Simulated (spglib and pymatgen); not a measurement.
Here is the system:

```xyz
6
Lattice="5.1565 -2.2109 0.0000 5.1565 2.2109 0.0000 -4.6208 0.0000 5.2322" Properties=species:S:1:pos:R:3 pbc="T T T"
Tm     4.1622     0.0000     1.5505
Tm     1.5300     0.0000     3.6817
Ga     4.5597     0.0000     4.6703
Ga     1.1325     0.0000     0.5619
Au    -1.4743     0.0000     3.7358
Au     7.1665     0.0000     1.4963
```

What is the symmetry of this crystal? Give space group, standard cell and sites.

Monoclinic, point group 2/m, Pearson symbol mS12; the primitive cell holds 6 atoms. Sites, in one of the equivalent choices of origin:

Space group C2/m (No. 12); a = 10.313 Å, b = 4.422 Å, c = 6.981 Å, α = 90.00°, β = 131.45°, γ = 90.00°

```csv
atom,site,symmetry,x,y,z
Tm,4i,m,0.0364,0.5000,0.2963
Ga,4i,m,0.1579,0.0000,0.1074
Au,4i,m,0.1770,0.0000,0.7140
```

Structure: Materials Project mp-1216663, relaxed with DFT. Worked out with spglib and pymatgen to 0.01 Å.
